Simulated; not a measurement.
Time series of an NVE run of Li2O (antifluorite type), a model cell with F and charge-balancing vacancies on random sites, cell Li60O28F4, with the crystal as the starting point [in the run: part of the species diffused; density 1.78 g/cm³, volume +11 % from the start crystal's]. Level of theory: r2SCAN (plane waves, PAW). Free energies are counted from the first row's. On the run's last frame a denser k-mesh moved the forces by 0.003 eV/Å rms, the static pressure by -0.01 GPa and the free energy by -1 meV/atom, which is about how far such values are converged.

```
t (fs)  F − F0 (eV)  E_kin (eV)  P (GPa)  gap at the supercell's Γ (eV)
------  -----------  ----------  -------  -----------------------------
0.0           0.000      14.194    -0.79                           3.67
45.0          0.293      13.901     0.04                           3.69
90.0          0.137      14.055     0.71                           3.43
135.0        -1.091      15.280     0.25                           3.81
180.0        -2.102      16.284    -0.03                           3.72
225.0        -2.614      16.799    -0.69                           3.63
270.0         1.592      12.608     0.41                           3.63
315.0        -0.679      14.862     1.25                           3.87
360.0        -2.554      16.740    -1.08                           3.60
405.0         0.664      13.529     0.14                           3.70
450.0        -0.288      14.479    -0.01                           3.52
495.0        -0.704      14.897     0.17                           3.51
540.0        -1.117      15.306    -0.03                           3.91
585.0        -0.598      14.788     0.14                           3.37
630.0         0.494      13.699     1.02                           3.78
675.0        -1.616      15.800     0.43                           3.84
720.0        -0.513      14.705     0.20                           4.03
765.0        -1.168      15.348    -0.41                           3.07
810.0         0.836      13.365     0.80                           3.88
855.0        -1.033      15.220     0.45                           3.50
900.0        -1.728      15.918    -0.22                           3.32
945.0        -1.027      15.210    -0.63                           3.79
990.0        -1.035      15.222    -0.41                           3.71
1035.0       -0.694      14.884    -0.15                           3.77
1080.0        0.222      13.970     0.93                           3.46
1125.0        0.447      13.752     0.97                           3.26
1170.0       -0.707      14.901     0.46                           3.76
1215.0        0.349      13.847     0.49                           3.64
1260.0       -1.223      15.413     0.34                           3.69
1305.0       -1.537      15.718    -0.04                           3.51
1350.0        0.585      13.609     0.71                           3.75
1395.0       -0.012      14.205     0.34                           3.60
1440.0        0.753      13.429     1.02                           3.63
1485.0        0.051      14.144     0.40                           3.65
1530.0       -0.825      15.017    -0.01                           3.67
1575.0        0.469      13.728     0.04                           3.12
1620.0       -0.527      14.718     0.59                           4.06
1665.0       -1.118      15.307    -0.25                           3.59
1710.0       -0.626      14.817     0.00                           3.94
1755.0       -1.477      15.671    -0.53                           3.72
1800.0       -0.612      14.798    -0.32                           3.88
1845.0       -0.171      14.369     0.32                           3.83
1890.0       -0.211      14.401     0.33                           3.55
1935.0        0.422      13.771     0.52                           3.82
1980.0       -2.550      16.736    -0.41                           3.72
2025.0        0.022      14.174     0.09                           3.07
2070.0       -1.365      15.548    -0.26                           3.55
2115.0       -0.792      14.985     0.36                           3.76
2160.0        0.020      14.174    -0.21                           3.28
2205.0        0.257      13.934     0.13                           3.55
2250.0        1.507      12.695     0.05                           3.46
2295.0       -1.550      15.734     0.29                           3.76
2340.0        0.398      13.797    -0.13                           3.77
2385.0       -0.994      15.183     0.29                           3.85
2430.0        0.718      13.479     0.57                           3.52
2475.0       -0.380      14.574    -0.29                           3.64
2520.0       -0.697      14.888    -0.75                           3.79
2565.0       -0.047      14.242    -0.93                           3.91
2610.0        0.110      14.083    -0.45                           3.59
2655.0        0.679      13.512     1.16                           4.03
2700.0       -1.169      15.361     0.05                           3.63
2745.0       -0.484      14.680     0.30                           3.70
2790.0       -0.807      15.001    -0.64                           3.14
2835.0        0.186      14.002     0.20                           3.94
2880.0       -1.414      15.606     0.25                           3.70
2925.0       -0.001      14.197     0.14                           3.51
2970.0       -0.296      14.483     0.76                           4.01
3015.0        0.102      14.091     0.23                           3.67
3060.0       -1.680      15.873    -1.26                           3.63
3105.0       -0.198      14.389     0.32                           3.83
```

Problem. Estimate the mean temperature and pressure of the run and judge its energy conservation.

Solution. With 3N − 3 = 273 degrees of freedom, T = 2⟨E_kin⟩/((3N − 3)k_B) = 1244 ± 6 K over all steps; mean pressure 0.04 ± 0.05 GPa; F + E_kin drifts by 0.01 meV/atom per ps, negligible against the kinetic energy of 160 meV/atom. The gap at the supercell's Γ point averages 3.63 eV.
